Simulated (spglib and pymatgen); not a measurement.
Y$_{2}$Au in Pnma

Space group Pnma (No. 62); a = 7.1575 Å, b = 4.9766 Å, c = 8.9118 Å, α = 90.00°, β = 90.00°, γ = 90.00°

```csv
atom,site,symmetry,x,y,z
Y,4c,.m.,0.1458,0.2500,0.0835
Y,4c,.m.,0.0127,0.2500,0.6739
Au,4c,.m.,0.2429,0.2500,0.4040
```

Question: What layers does a cut along (010) meet, and what is the surface unit cell?

Answer: Surface mesh 7.158 Å × 8.912 Å, angle 90.0°, area 63.79 Å². The stacking repeats (up to a lateral shift) every 4.977 Å. Layers (atoms within 0.1 Å grouped), per mesh:

```csv
layer,height (Å),atoms,gap to next (Å)
1,0.00,Au2 Y4,2.49
2,2.49,Au2 Y4,2.49
```

Structure: Materials Project mp-979911, relaxed with DFT. Analysis: spglib and pymatgen, 0.01 Å.
